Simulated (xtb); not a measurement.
Si(AsH2)(F)2(Me) (CH5AsF2Si), SMILES F[Si](F)([AsH2])C. All values are semi-empirical tight-binding results from xtb (GFN2-xTB unless named), good for trends rather than for accurate numbers. Geometry: GFN2-xTB. This is a generated structure with no PubChem entry under its InChIKey; it may be hypothetical.

The orbital gap is 5.16 eV, the zero-point energy is 35.6 kcal/mol and the G − E(el) at 298.15 K (modified RRHO) is 13.9 kcal/mol. The static polarisability (D4 model) is 79.4 bohr³ and the solvation energy, GFN2-xTB/ALPB(water) comes out as -2.1 kcal/mol. The solvation energy, GFN2-xTB/ALPB(dmso) is -5.0 kcal/mol.
